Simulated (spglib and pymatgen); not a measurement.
# Nd$_{2}$CuTe$_{2}$(SO$_{7}$)$_{2}$: one structure

Space group P-1 (No. 2); a = 5.2201 Å, b = 8.0058 Å, c = 8.2989 Å, α = 61.81°, β = 74.14°, γ = 85.34°

```json
[
 {"atom": "Nd", "site": "2i", "symmetry": "1", "x": "0.0665", "y": "0.2495", "z": "0.0189"},
 {"atom": "Cu", "site": "1b", "symmetry": "-1", "x": "0.0000", "y": "0.0000", "z": "0.5000"},
 {"atom": "Te", "site": "2i", "symmetry": "1", "x": "0.5054", "y": "0.2666", "z": "0.3545"},
 {"atom": "S", "site": "2i", "symmetry": "1", "x": "0.2559", "y": "0.7443", "z": "0.2579"},
 {"atom": "O", "site": "2i", "symmetry": "1", "x": "0.1560", "y": "0.5833", "z": "0.2472"},
 {"atom": "O", "site": "2i", "symmetry": "1", "x": "0.1345", "y": "0.7443", "z": "0.4379"},
 {"atom": "O", "site": "2i", "symmetry": "1", "x": "0.4529", "y": "0.2576", "z": "0.7758"},
 {"atom": "O", "site": "2i", "symmetry": "1", "x": "0.1799", "y": "0.9161", "z": "0.0998"},
 {"atom": "O", "site": "2i", "symmetry": "1", "x": "0.7340", "y": "0.4367", "z": "0.1193"},
 {"atom": "O", "site": "2i", "symmetry": "1", "x": "0.2703", "y": "0.1851", "z": "0.2653"},
 {"atom": "O", "site": "2i", "symmetry": "1", "x": "0.7435", "y": "0.0714", "z": "0.3505"}
]
```

Question: List the strongest reflections for neutron radiation (λ = 1.5401 Å).

Answer: Simulated powder pattern, neutron, λ = 1.5401 Å (kinematic, ideal powder, no thermal factors, coherent scattering alone; the 30 strongest lines at most, above 1 %, up to 2θ = 90°):

```
2θ (°)  I/Imax (%)                hkl
------  ----------  -----------------
22.26           30              (012)
24.36           26           (-1 0 1)
24.44           43              (112)
25.25           35              (020)
26.02           40              (022)
26.72           47              (102)
29.79           40           (-1 2 1)
34.58           29              (201)
34.77           35           (-1 0 2)
38.02           29              (131)
41.21           53           (-1 3 2)
41.51           75           (1 1 -2)
42.28          100              (213)
43.42           35     (130)+(2 -1 2)
44.31           55           (1 -2 2)
45.44           36              (042)
47.53           31              (142)
53.67           32              (311)
56.29           37  (0 -2 3)+(1 -3 2)
57.87           57        (025)+(321)
60.81           43           (3 -2 1)
63.53           29              (105)
67.37           29           (-2 2 4)
68.70           38              (343)
69.71           29           (1 -4 2)
73.96           28              (411)
74.50           31     (341)+(0 -1 5)
81.96           37              (060)
88.00           44  (3 -5 0)+(-2 0 5)
89.44           29              (172)
```

The structure is the DFT-relaxed one (GGA, GGA+U or r2SCAN) of Materials Project entry mp-1190435. Analysis: spglib and pymatgen, 0.01 Å.
